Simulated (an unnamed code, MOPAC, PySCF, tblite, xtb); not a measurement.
Energy landscape of CH₂, triplet: map of symmetric stretch and bend. Scanned: C-H bond length and H-C-H angle.

- GFN2-xTB, 300 K electronic temperature (tblite)
- UHF/def2-SVP (PySCF)
- FCI/cc-pVDZ = unnamed code with full CI/cc-pVDZ, frozen core
- UHF/cc-pVDZ (unnamed code)
- MP2/cc-pVDZ = MP2 on UHF/cc-pVDZ, frozen core (unnamed code)
- CCSD/cc-pVDZ = CCSD on UHF/cc-pVDZ, frozen core (unnamed code)
- CCSD(T)/cc-pVDZ = unnamed code with CCSD(T) on UHF/cc-pVDZ, frozen core
- CASSCF(6,6)/cc-pVDZ (unnamed code)
- MRCISD+Q/cc-pVDZ = FIC MRCISD+Q on CASSCF(6,6)/cc-pVDZ, frozen core in the unnamed code
- NEVPT2/cc-pVDZ = SC NEVPT2 on CASSCF(6,6)/cc-pVDZ, frozen core in the unnamed code
- NEVPT4(SD)/cc-pVDZ = FIC NEVPT4(SD) on CASSCF(6,6)/cc-pVDZ, frozen core in the unnamed code
- CCSDT/cc-pVDZ = unnamed code with CCSDT on UHF/cc-pVDZ, frozen core
- CCSDT(Q)/cc-pVDZ = CCSDT(Q) on UHF/cc-pVDZ, frozen core (unnamed code)
- UKS-PBE0/cc-pVDZ = unrestricted PBE0/cc-pVDZ run with the unnamed code
- UKS-B3LYP/cc-pVDZ = unrestricted B3LYP/cc-pVDZ in the unnamed code
- UKS-PBE/cc-pVDZ = unnamed code with unrestricted PBE/cc-pVDZ
- PM7, unrestricted, heats of formation (MOPAC)
- PM6, unrestricted, heats of formation (MOPAC)
- GFN1-xTB (xtb)
- UKS-B3LYP/6-31G* = unrestricted B3LYP/6-31G*, spherical d run with PySCF
- UHF/6-31G* = unrestricted Hartree-Fock/6-31G*, spherical d (PySCF)
- UKS-B3LYP/LANL2DZ = PySCF with unrestricted B3LYP/LANL2DZ
- UHF/STO-3G = unrestricted Hartree-Fock/STO-3G run with PySCF

Energies in kcal/mol at chosen points (x: C-H bond length (Å); y: H-C-H angle (°)), relative to x = 1.08, y = 132.28:

```csv
method,"(1.39, 111.30)","(1.08, 119)","(1.18, 180)","(1.13, 111.30)","(0.97, 119)","(1.13, 138.55)","(1.08, 157.64)"
GFN2-xTB,44.0,1.5,15.2,6.0,11.5,3.3,2.2
UHF,52.9,1.7,16.8,6.1,15.9,2.7,4.5
FCI/cc-pVDZ,42.5,1.9,13.3,4.8,19.4,1.1,3.7
UHF/cc-pVDZ,52.0,1.7,16.9,6.1,16.2,2.6,4.5
MP2/cc-pVDZ,46.5,1.8,15.4,5.2,18.3,1.7,4.1
CCSD/cc-pVDZ,43.6,1.9,13.6,5.0,19.2,1.2,3.7
CCSD(T)/cc-pVDZ,42.9,1.9,13.4,4.9,19.3,1.1,3.7
"CASSCF(6,6)/cc-pVDZ",38.7,1.6,12.7,3.9,19.6,0.8,4.0
MRCISD+Q/cc-pVDZ,42.9,1.9,13.3,4.9,19.3,1.1,3.6
NEVPT2/cc-pVDZ,41.9,1.9,12.8,4.8,19.5,1.0,3.5
NEVPT4(SD)/cc-pVDZ,42.7,1.9,13.2,4.9,19.4,1.1,3.6
CCSDT/cc-pVDZ,42.6,1.9,13.3,4.8,19.4,1.1,3.7
CCSDT(Q)/cc-pVDZ,42.6,1.9,13.3,4.8,19.4,1.1,3.7
UKS-PBE0/cc-pVDZ,44.8,2.1,12.7,5.6,18.4,1.4,2.6
UKS-B3LYP/cc-pVDZ,43.0,2.2,12.4,5.5,18.5,1.2,2.6
UKS-PBE/cc-pVDZ,40.1,2.2,10.6,4.9,19.8,0.6,2.1
PM7,63.4,4.6,10.2,12.2,6.5,3.3,-2.8
PM6,63.7,4.8,8.5,12.4,7.2,2.9,-3.7
GFN1-xTB,47.9,0.9,15.4,4.8,12.1,3.2,3.0
UKS-B3LYP/6-31G*,45.8,2.0,14.8,5.9,16.2,2.1,3.3
UHF/6-31G*,55.1,1.5,19.0,6.6,13.6,3.6,5.0
UKS-B3LYP/LANL2DZ,44.0,2.4,11.9,6.1,17.9,1.4,2.0
UHF/STO-3G,64.8,0.0,25.4,4.4,16.8,4.1,8.9
```
